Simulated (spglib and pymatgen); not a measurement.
Space group I4₁md (No. 109); a = b = 6.347 Å, c = 5.956 Å, α = β = γ = 90.00°

| atom | site | symmetry | x | y | z |
|---|---|---|---|---|---|
| As | 4a | 2mm. | 0.0000 | 0.0000 | 0.4947 |
| Rh | 4a | 2mm. | 0.0000 | 0.0000 | 0.0065 |
| O | 8b | .m. | 0.3099 | 0.0000 | 0.4810 |
| O | 8b | .m. | 0.3123 | 0.0000 | 0.0183 |

Generate every atomic position in the conventional cell.

24 atoms, in fractional coordinates:

```
atom       x       y       z
----  ------  ------  ------
As    0.0000  0.0000  0.4947
As    0.0000  0.5000  0.7447
As    0.5000  0.0000  0.2447
As    0.5000  0.5000  0.9947
Rh    0.0000  0.0000  0.0065
Rh    0.0000  0.5000  0.2565
Rh    0.5000  0.0000  0.7565
Rh    0.5000  0.5000  0.5065
O     0.0000  0.1901  0.7310
O     0.0000  0.8099  0.7310
O     0.1901  0.5000  0.9810
O     0.3099  0.0000  0.4810
O     0.5000  0.3099  0.2310
O     0.5000  0.6901  0.2310
O     0.6901  0.0000  0.4810
O     0.8099  0.5000  0.9810
O     0.0000  0.1877  0.2683
O     0.0000  0.8123  0.2683
O     0.1877  0.5000  0.5183
O     0.3123  0.0000  0.0183
O     0.5000  0.3123  0.7683
O     0.5000  0.6877  0.7683
O     0.6877  0.0000  0.0183
O     0.8123  0.5000  0.5183
```

The structure is the DFT-relaxed one (GGA, GGA+U or r2SCAN) of Materials Project entry mp-760507. (spglib and pymatgen; tolerance 0.01 Å.)
